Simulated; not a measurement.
Unnamed-code run on Tl₅Se₂I (I4/mcm, 16 atoms in the cell): self-consistent single point.

Computed with PBEsol, default PAW files made with PBE (plane waves; the unnamed code).

```
Tl5Se2I
1.0
   -4.45900     4.45900     7.02195
    4.45900    -4.45900     7.02195
    4.45900     4.45900    -7.02195
Tl Se I
10 4 2
Direct
  0.28115   0.49317   0.50000
  0.71885   0.50683   0.50000
  0.49317   0.99317   0.21202
  0.50683   0.00683   0.78798
  0.99317   0.78115   0.50000
  0.00683   0.21885   0.50000
  0.78115   0.28115   0.78798
  0.21885   0.71885   0.21202
  0.00000   0.00000   0.00000
  0.50000   0.50000   0.00000
  0.83750   0.33750   0.17500
  0.16250   0.66250   0.82500
  0.33750   0.16250   0.50000
  0.66250   0.83750   0.50000
  0.25000   0.25000   0.00000
  0.75000   0.75000   0.00000
```

Reference input (self-consistent single point, DFT, PBEsol, plane waves, default PAW files made with PBE): basis.ecutwfc = 420 eV; kpoints.mp_grid.grid = 3 3 3; hamiltonian.xc = pbesol; hamiltonian.pseudopotentials = {kind: paw} (the program's default PAW files); scf.occupations.method = fixed. This run's input differs from it in these lines:

Input for the unnamed code:
```diff
@@ -23,3 +23,3 @@
 basis:
-  ecutwfc: 420.0 eV
+  ecutwfc: 840.0 eV
 kpoints:
```

Log, with long lists cut:

```
SCF iter   1: F=—  HF=-149524.005990 eV  |F-HF|=—  |Δ(HF+E_count)|=         —  Δρ=4.01e-3  dr2=2.14e-1  ethr=1.77e-3  ⟨swp⟩=5.0  Hψ=2736  notcnv=0  defer=116
all-band conjugate gradients solve this SCF's bands
preconditioner: auto → Resta (q_TF=auto, 2.350 Å⁻¹)
SCF iter   2: F=—  HF=-149523.953810 eV  |F-HF|=—  |Δ(HF+E_count)|=   5.22e-2  Δρ=1.37e-3  dr2=1.53e-2  ethr=9.40e-5  ⟨swp⟩=2.0  Hψ=1308  notcnv=0  defer=126
   [... lines left out ...]
SCF iter   5: F=—  HF=-149523.951144 eV  |F-HF|=—  |Δ(HF+E_count)|=   1.84e-4  Δρ=4.00e-5  dr2=9.76e-6  ethr=1.25e-7  ⟨swp⟩=2.0  Hψ=884  notcnv=0  defer=116
SCF iter   6: F=—  HF=-149523.951454 eV  |F-HF|=—  |Δ(HF+E_count)|=   3.09e-4  Δρ=1.09e-5  dr2=1.13e-6  ethr=4.28e-9  ⟨swp⟩=2.0  Hψ=1400  notcnv=0  defer=113
SCF iter   7: F=—  HF=-149523.951454 eV  |F-HF|=—  |Δ(HF+E_count)|=   4.96e-7  Δρ=3.59e-6  dr2=1.16e-7  ethr=4.97e-10  ⟨swp⟩=2.0  Hψ=1400  notcnv=0  defer=113
SCF iter   8: F=-149523.951454 eV  HF=-149523.951454 eV  |F-HF|=3.55e-9  |Δ(HF+E_count)|=   8.28e-8  Δρ=1.01e-6  dr2=1.09e-8  ethr=4.39e-11  ⟨swp⟩=13.8  Hψ=4969  notcnv=0
SCF 1 converged in 8 iterations: F = -149523.951454 eV  dr2 = 1.09e-8
Free energy (F): -149523.951454 eV
Internal energy: -149523.951454 eV  (E = F + TS)
E sigma→0 (E₀):  -149523.951454 eV
Fermi energy:    6.540464 eV
--- Forces (eV/Å), atoms counted from 1 ---
  atom   1  Tl    -0.00894367     0.00894367    -0.21846444
  atom   2  Tl     0.00894367    -0.00894367     0.21846444
  atom   3  Tl    -0.00894367    -0.00894367    -0.21846444
  atom   4  Tl     0.00894367     0.00894367     0.21846444
  atom   5  Tl     0.00894367    -0.00894367    -0.21846444
  atom   6  Tl    -0.00894367     0.00894367     0.21846444
  atom   7  Tl     0.00894367     0.00894367    -0.21846444
  atom   8  Tl    -0.00894367    -0.00894367     0.21846444
  atom   9  Tl     0.00000000     0.00000000    -0.00000000
   [... lines left out ...]
  atom  16  I      0.00000000    -0.00000000     0.00000000
--- Stress (GPa, compression-positive) ---
       -2.658954      -0.000000       0.000000
       -0.000000      -2.658954      -0.000000
        0.000000      -0.000000      -2.364598
  P = ⅓ Tr σ = -2.5608 GPa (-25.608 kbar)
  The stress holds the Pulay correction. Without it, at fixed plane waves, as pw.x and ABINIT print it: P = -2.5612 GPa
```

The run converged in 8 iterations. Against the reference run the free energy drops by 1.1 meV/atom, the pressure stays at -2.56 GPa, the largest force stays at 0.219 eV/Å and the gap on the mesh stays at 0.705 eV.

The starting cell comes from a database of computed structures (which also holds hypothetical and non-ambient phases and stackings), without a prior relaxation at this level. Its lattice was rescaled by a random factor within 2.5 % of one. Spin-orbit coupling is off. The unnamed code's pressure includes its estimate of the finite-basis (Pulay) stress.

Cost on one core of a shared machine: roughly 80 s.
